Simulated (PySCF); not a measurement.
Gas-phase reaction: GeCl₄ + 3 H = GeH₃Cl + 3 Cl

Method: PySCF energies plus ideal-gas RRHO corrections (1 bar). † marks an energy on the PBE0/def2-TZVP geometry and frequencies; other levels use their own. 6-31G* has spherical d functions here. Open shells (unrestricted): H (multiplicity 2), Cl (multiplicity 2); the rest are closed-shell singlets. Spin-orbit splitting is ignored; it lowers the true energy and changes the entropy of Cl. Ge: all electrons, no relativistic terms.

PBE0/def2-SVP† gives ΔH°(298 K) = 171 kJ.

Question: What do HF/6-31G*, PBE/def2-SVP, ωB97M-V/def2-TZVP† give?

Answer: HF/6-31G*: 24 kJ; PBE/def2-SVP: 202 kJ; ωB97M-V/def2-TZVP†: 172 kJ. For scale, ΔH°(298 K) is 171 kJ at this level, 172 kJ at ωB97M-V/def2-TZVP†, and runs from 24 to 261 kJ over the 20 levels computed.
